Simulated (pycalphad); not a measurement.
Effect of Ti content in W-Ti

All values are pycalphad results on the COST 507 light-alloy database (1999) (1 atm), not direct measurements. The database dates from 1999; later assessments differ in places, in temperatures and in the compounds included. Phase fractions are per mole of atoms.

Q: One of these alloys has its liquidus at 3289 K, its solidus at 2416 K, and holds BCC_A2 1.00 at 1350 K. Which?
(A) W-38.47Ti (wt.%)
(B) W-22.66Ti (wt.%)
(C) W-12.44Ti (wt.%)

A: C, W-12.44Ti (wt.%). The others: W-22.66Ti (wt.%), liquidus 3115, solidus 2306; W-38.47Ti (wt.%), liquidus 2866, solidus 2224

BCC_A2 is bcc.
